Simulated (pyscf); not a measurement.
One four-centre exchange on the singlet surface with elements of a group swapped. ωB97M-D3(BJ)/def2-TZVP, eV, from the separated reactants. Single points on ωB97X-D3(BJ)/def2-SVP structures (PySCF, gas phase).

```tsv
step	barrier	reaction energy	imaginary mode (i cm⁻¹)
H₃Si–SiH₂–GeH₂–SiH₃ + HCl → H₃Si–SiH₂–Cl + H₃Si–GeH₃	…	…	767
H₃Si–SiH₂–SiH₂–SiH₃ + HF -> F–SiH₂–SiH₃ + H₃Si–SiH₃	1.51	-1.19	1235
```

Task: Some entries are withheld; supply them.

Result: 
- H₃Si–SiH₂–GeH₂–SiH₃ + HCl → H₃Si–SiH₂–Cl + H₃Si–GeH₃, barrier: 1.52
- H₃Si–SiH₂–GeH₂–SiH₃ + HCl → H₃Si–SiH₂–Cl + H₃Si–GeH₃, reaction energy: -0.71

Each row is the saddle that its search found. Elements up to Kr have no core potential and no relativistic terms here.
